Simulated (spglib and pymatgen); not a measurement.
A powder of PrBi3 is tetragonal.

Simulated powder pattern, Co Kα, λ = 1.79026 Å (kinematic, ideal powder, no thermal factors, no anomalous dispersion; the 18 strongest lines at most, above 1 %, up to 2θ = 90°):

```json
[
 {"2θ (°)": "23.79", "I/Imax (%)": "2.0"},
 {"2θ (°)": "36.37", "I/Imax (%)": "100"},
 {"2θ (°)": "36.77", "I/Imax (%)": "24"},
 {"2θ (°)": "44.78", "I/Imax (%)": "29"},
 {"2θ (°)": "59.28", "I/Imax (%)": "26"},
 {"2θ (°)": "65.19", "I/Imax (%)": "9.9"},
 {"2θ (°)": "65.96", "I/Imax (%)": "19"},
 {"2θ (°)": "77.01", "I/Imax (%)": "26"},
 {"2θ (°)": "77.25", "I/Imax (%)": "13"},
 {"2θ (°)": "78.21", "I/Imax (%)": "3.1"}
]
```

Task: Assign Miller indices and find the cell.

Result: Centring I, a = b = 4.6998 Å, c = 11.3531 Å, α = β = γ = 90.00°. Lines: 23.79° (101), 36.37° (112), 36.77° (004), 44.78° (200), 59.28° (204), 65.19° (220), 65.96° (116), 77.01° (312), 77.25° (224), 78.21° (008). The structure behind the pattern has space group I4/mmm (No. 139); the lines alone need not fix it.

Structure: Materials Project mp-1186746, relaxed with DFT. Worked out with spglib and pymatgen to 0.01 Å.
